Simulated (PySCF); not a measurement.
Gas-phase reaction: GeF4 + 4 F + Ge3H8 → 4 GeH2F2

Computed with PySCF and rigid-rotor harmonic-oscillator thermochemistry at 1 bar. † marks an energy on the PBE0/def2-TZVP geometry and frequencies; other levels use their own. MP2 and CCSD(T) freeze the core. 6-31G* has spherical d functions here. Open shells (unrestricted): F (multiplicity 2); the rest are closed-shell singlets. Spin-orbit splitting is ignored; it lowers the true energy and changes the entropy of F. B3LYP is the form with VWN-RPA correlation. Ge: all electrons, no relativistic terms. GeH2F2: computed as isolated molecules; such fragments, hydroxides, amides, oligomers or adducts are transient or little studied in the gas. MP2 isn't extrapolated to the basis-set limit. CCSD(T) isn't extrapolated to the basis-set limit.

| level | ΔH°(298 K), kJ |
|---|---|
| B3LYP/6-31G* | [?] |
| BLYP/def2-TZVP† | [?] |
| CCSD(T)/def2-SVP† | [?] |
| HF/6-31G* | -1041 |
| M06-2X/def2-TZVP† | [?] |
| MP2/def2-TZVPP† | -1641 |
| PBE0/def2-SVP† | -1504 |
| PBE0/def2-TZVP | -1517 |
| r2SCAN/def2-TZVP† | -1557 |
| ωB97M-V/def2-TZVP† | -1566 |

### Question
Fill in the missing entries.

### Answer

- B3LYP/6-31G*, ΔH°(298 K), kJ: -1527
- BLYP/def2-TZVP†, ΔH°(298 K), kJ: -1612
- CCSD(T)/def2-SVP†, ΔH°(298 K), kJ: -1452
- M06-2X/def2-TZVP†, ΔH°(298 K), kJ: -1635
